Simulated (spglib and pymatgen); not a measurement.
Simulated powder pattern, Co Kα, λ = 1.79026 Å (kinematic, ideal powder, no thermal factors, no anomalous dispersion; the 14 strongest lines at most, above 1 %, up to 2θ = 90°):

```json
[
 {"2θ (°)": "28.07", "I/Imax (%)": "9.0"},
 {"2θ (°)": "36.87", "I/Imax (%)": "100"},
 {"2θ (°)": "43.16", "I/Imax (%)": "76"},
 {"2θ (°)": "48.48", "I/Imax (%)": "16"},
 {"2θ (°)": "55.87", "I/Imax (%)": "5.3"},
 {"2θ (°)": "58.03", "I/Imax (%)": "27"},
 {"2θ (°)": "61.91", "I/Imax (%)": "3.2"},
 {"2θ (°)": "66.90", "I/Imax (%)": "6.2"},
 {"2θ (°)": "73.12", "I/Imax (%)": "15"},
 {"2θ (°)": "75.00", "I/Imax (%)": "26"},
 {"2θ (°)": "77.06", "I/Imax (%)": "6.2"},
 {"2θ (°)": "79.15", "I/Imax (%)": "13"},
 {"2θ (°)": "83.01", "I/Imax (%)": "7.0"},
 {"2θ (°)": "87.51", "I/Imax (%)": "3.0"}
]
```

**Question.** Which structure gives this pattern?
(A) Sm2InNi2, Cmmm (No. 65), a = 3.9066 Å, b = 14.3645 Å, c = 3.7870 Å, α = β = γ = 90.00°
(B) SmInCo2, Pmma (No. 51), a = 5.0545 Å, b = 4.0396 Å, c = 7.1905 Å, α = β = γ = 90.00°
(C) SmCdIn, P-3m1 (No. 164), a = b = 4.8671 Å, c = 7.6424 Å, α = β = 90.00°, γ = 120.00°
(D) Sm2CdGe2, P4/mbm (No. 127), a = b = 7.4208 Å, c = 4.2744 Å, α = β = γ = 90.00°

**Answer.** C, SmCdIn, P-3m1 (No. 164), a = b = 4.8671 Å, c = 7.6424 Å, α = β = 90.00°, γ = 120.00°

Other candidates: Sm2CdGe2, DFT-relaxed, Materials Project mp-1095083; SmInCo2, DFT-relaxed, Materials Project mp-1079575; Sm2InNi2, DFT-relaxed, Materials Project mp-1070631.

Coordinates from mp-1219107 of the Materials Project (computed, not measured). Worked out with spglib and pymatgen to 0.01 Å.
